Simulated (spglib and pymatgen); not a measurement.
```cif
data_Al4Au4Dy4
_chemical_formula_sum 'Dy4 Al4 Au4'
_space_group_name_H-M_alt 'Pnma'
_space_group_IT_number 62
_space_group_name_Hall '-P 2ac 2n'
_cell_length_a 7.16028
_cell_length_b 4.45015
_cell_length_c 7.74355
_cell_angle_alpha 90.000
_cell_angle_beta 90.000
_cell_angle_gamma 90.000
loop_
_atom_site_label
_atom_site_type_symbol
_atom_site_symmetry_multiplicity
_atom_site_Wyckoff_symbol
_atom_site_fract_x
_atom_site_fract_y
_atom_site_fract_z
_atom_site_occupancy
Dy1 Dy 4 c 0.00772 0.25000 0.69913 1
Al1 Al 4 c 0.17517 0.25000 0.07792 1
Au1 Au 4 c 0.28661 0.25000 0.40616 1
```

Decompose the zone-centre vibrations into irreducible representations and say which are IR or Raman active.

Point group mmm, 12 atoms in the primitive cell, 36 modes. Γ = 6Ag + 3B1g + 6B2g + 3B3g + 3Au + 6B1u + 3B2u + 6B3u. Acoustic: B1u + B2u + B3u. IR active: 5B1u + 2B2u + 5B3u. Raman active: 6Ag + 3B1g + 6B2g + 3B3g. Silent: 3Au. (Labels as in phonopy's character tables, standard setting.)

Structure: Materials Project mp-1102191, relaxed with DFT. By spglib and pymatgen, symprec 0.01 Å.
